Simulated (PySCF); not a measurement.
Gas-phase reaction: C6H6 + 4 NH3 = 6 CH3 + 2 N2

Energies from PySCF, thermal terms from the rigid-rotor harmonic-oscillator model, ideal gas at 1 bar. 'Table' is the NASA 1993 thermochemical table (part measured, part estimated). † marks an energy on the PBE0/def2-TZVP geometry and frequencies; other levels use their own. 6-31G* has spherical d functions here. Open shells (unrestricted): CH3 (multiplicity 2); the rest are closed-shell singlets. The harmonic model lacks anharmonicity and excited electronic states, which grow with temperature; levels with a mode under 35 cm⁻¹ are left out.

ΔH° and ΔS° at 298 K: table 982 kJ, 507 J/K; HF/6-31G* 402 kJ, 536 J/K; HF/def2-TZVP† 457 kJ, 513 J/K; M06-2X/def2-TZVP† 968 kJ, 513 J/K.

With the heat capacities included, give log10 K at 500, 1200, 1400, 1600, 1800 K for each.


```
T (K)  table  HF/6-31G*  HF/def2-TZVP†  M06-2X/def2-TZVP†
-----  -----  ---------  -------------  -----------------
500    -75.8      -13.5          -20.6              -74.0
1200   -15.4       12.2            8.0              -14.2
1400    -9.3       14.8           10.9               -8.2
1600    -4.7       16.7           13.1               -3.6
1800    -1.2       18.2           14.7               -0.1
```
Ten kJ in ΔG° is worth 1.04 decades in K at 500 K and 0.29 at 1800 K. Holding ΔH° and ΔS° at their 298 K values would give -2.0 (table), 16.4 (HF/6-31G*), 13.5 (HF/def2-TZVP†) at 1800 K.
